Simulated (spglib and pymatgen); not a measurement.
```cif
data_O12Sc4Y4
_chemical_formula_sum 'Y4 Sc4 O12'
_space_group_name_H-M_alt 'Pnma'
_space_group_IT_number 62
_space_group_name_Hall '-P 2ac 2n'
_cell_length_a 5.76218
_cell_length_b 7.99590
_cell_length_c 5.46845
_cell_angle_alpha 90.000
_cell_angle_beta 90.000
_cell_angle_gamma 90.000
loop_
_atom_site_label
_atom_site_type_symbol
_atom_site_symmetry_multiplicity
_atom_site_Wyckoff_symbol
_atom_site_fract_x
_atom_site_fract_y
_atom_site_fract_z
_atom_site_occupancy
Y1 Y 4 c 0.06258 0.25000 0.01965 1
Sc1 Sc 4 b 0.00000 0.00000 0.50000 1
O1 O 4 c 0.05622 0.75000 0.37105 1
O2 O 8 d 0.30815 0.06603 0.30992 1
```

Q: With the formal charges Y +3, Sc +3, O -2, give the electrostatic site potentials and the Ewald energy per formula unit.

A: Ewald energy -162.37 eV per YScO3 (-15666 kJ/mol). Potentials: Y (4c) -29.77 V, Sc (4b) -33.77 V, O (4c) 22.41 V, O (8d) 22.33 V (zero of potential: the cell average). This is the point-charge term alone, without repulsion, polarisation or covalency.

Coordinates from mp-755165 of the Materials Project (computed, not measured). (spglib and pymatgen; tolerance 0.01 Å.)
